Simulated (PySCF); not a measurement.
The same groups moved round the core (butadiene amino+boryl). All species are isolated molecules in the gas phase. One relaxed conformer stands for each flexible species; it need not be the lowest. Strings in code marks are SMILES.

Method: PBE-D3(BJ)/def2-TZVP // PBE0-D4/def2-TZVP (PySCF). All candidates: neutral, multiplicity 1. Excitations are Tamm–Dancoff values on a coarser integration grid. The basis has no diffuse functions, so Rydberg states are missing or too high.

```yaml
LUMO: -2.95 eV
brightest of the four lowest singlets (TDA): 3.12 eV
HOMO–LUMO gap: 1.93 eV
```

Q: Which member has these values?
A. `B/C(C=C)=C/N`
B. `B/C(N)=C\C=C`
C. `B/C=C(\N)C=C`
D. `BC(=C)/C=C\N`

A: B, `B/C(N)=C\C=C`. The others give `BC(=C)/C=C\N`: -2.71 eV, 4.78 eV, 2.05 eV; `B/C=C(\N)C=C`: -2.84 eV, 5.15 eV, 2.73 eV; `B/C(C=C)=C/N`: -1.87 eV, 5.16 eV, 3.29 eV
